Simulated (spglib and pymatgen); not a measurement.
The cell below is in an arbitrary setting: basis, origin, orientation and order of atoms are not standard.

```
CELL_PARAMETERS angstrom
     13.47806    -4.49268    -4.49268
      8.98537     0.00000    -8.98537
      0.00000     8.98537    -8.98537
ATOMIC_POSITIONS crystal
  La 0.95061 0.24654 0.45282
  La 0.51997 0.78484 0.62984
  La 0.45061 0.24654 0.34516
  La 0.45061 0.74654 0.95282
  La 0.95061 0.63888 0.95282
  La 0.45061 0.63888 0.45282
  La 0.95061 0.74654 0.34516
  La 0.01997 0.78484 0.62984
  Rh 0.09295 0.97920 0.84516
  Rh 0.59295 0.22920 0.84516
  Rh 0.59295 0.85420 0.97016
  Rh 0.09295 0.22920 0.97016
  Rh 0.59295 0.97920 0.22016
  Rh 0.09295 0.85420 0.22016
```

### Question
Determine the space group and list the independent atoms.

### Answer
Cubic, point group -43m, Pearson symbol cI28; the primitive cell holds 14 atoms. Sites, in one of the equivalent choices of origin:

Space group I-43d (No. 220); a = 8.985 Å, b = 8.985 Å, c = 8.985 Å, α = 90.00°, β = 90.00°, γ = 90.00°

| atom | site | symmetry | x | y | z |
|---|---|---|---|---|---|
| La | 16c | .3. | 0.1962 | 0.1962 | 0.1962 |
| Rh | 12b | -4.. | 0.1250 | 0.5000 | 0.2500 |

Structure: Materials Project mp-626, relaxed with DFT. Analysis: spglib and pymatgen, 0.01 Å.
